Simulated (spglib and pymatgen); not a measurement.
Zn3P2 structure problem

Space group Ia-3 (No. 206); a = b = c = 11.3394 Å, α = β = γ = 90.00°

```csv
atom,site,symmetry,x,y,z
Zn,48e,1,0.1092,0.3560,0.1189
P,8a,.-3.,0.0000,0.0000,0.0000
P,24d,2..,0.0000,0.2500,0.2590
```

Primitive lattice vectors (Å):
```
-5.6697   5.6697   5.6697
 5.6697  -5.6697   5.6697
 5.6697   5.6697  -5.6697
```

Task: Give the reciprocal lattice vectors (with 2π) and the volume of the Brillouin zone.

Result: rows in 1/Å:
```
0.0000  0.5541  0.5541
0.5541  0.0000  0.5541
0.5541  0.5541  0.0000
```

Zone volume 0.3403 Å⁻³.

Task: How many irreducible k-points remain of a Γ-centred 6×6×6 mesh, with time reversal?

Result: 18 of 216.

Task: Which high-symmetry points and path would a band plot use?

Result: Several could match; the one computed here: the path of Hinuma et al. (seekpath, lattice type cI1): Γ–H, H–N, N–Γ, Γ–P, P–H, P–N.

| point | k1 | k2 | k3 |
|---|---|---|---|
| Γ | 0.0000 | 0.0000 | 0.0000 |
| H | 0.5000 | -0.5000 | 0.5000 |
| N | 0.0000 | 0.0000 | 0.5000 |
| P | 0.2500 | 0.2500 | 0.2500 |

The structure is the DFT-relaxed one (GGA, GGA+U or r2SCAN) of Materials Project entry mp-1197170. By spglib and pymatgen, symprec 0.01 Å.
